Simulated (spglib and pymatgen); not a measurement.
A powder of Hf5Al3N is hexagonal.

Simulated powder pattern, Co Kα, λ = 1.79026 Å (kinematic, ideal powder, no thermal factors, no anomalous dispersion; the 18 strongest lines at most, above 1 %, up to 2θ = 90°):

```tsv
2θ (°)	I/Imax (%)
25.57	27
29.61	28
31.55	36
39.52	56
39.85	52
43.82	100
45.08	23
45.38	66
56.06	8.9
59.57	12
65.89	28
67.92	7.9
70.75	7.1
71.20	26
71.68	30
73.86	25
78.38	8.8
86.07	11
```

Problem. Index the lines and give the lattice centring and cell parameters.

Solution. Centring P, a = b = 8.0897 Å, c = 5.6664 Å, α = β = 90.00°, γ = 120.00°. Lines: 25.57° (1 1 -2 0), 29.61° (2 0 -2 0), 31.55° (1 1 -2 1), 39.52° (2 1 -3 0), 39.85° (1 0 -1 2), 43.82° (2 1 -3 1), 45.08° (3 0 -3 0), 45.38° (1 1 -2 2), 56.06° (2 2 -4 1), 59.57° (3 0 -3 2), 65.89° (2 2 -4 2), 67.92° (3 1 -4 2), 70.75° (3 2 -5 1), 71.20° (2 1 -3 3), 71.68° (4 1 -5 0), 73.86° (4 0 -4 2), 78.38° (0004), 86.07° (3 3 -6 1). The structure behind the pattern has space group P6₃/mcm (No. 193); the lines alone need not fix it.

Structure: Materials Project mp-977347, relaxed with DFT. By spglib and pymatgen, symprec 0.01 Å.
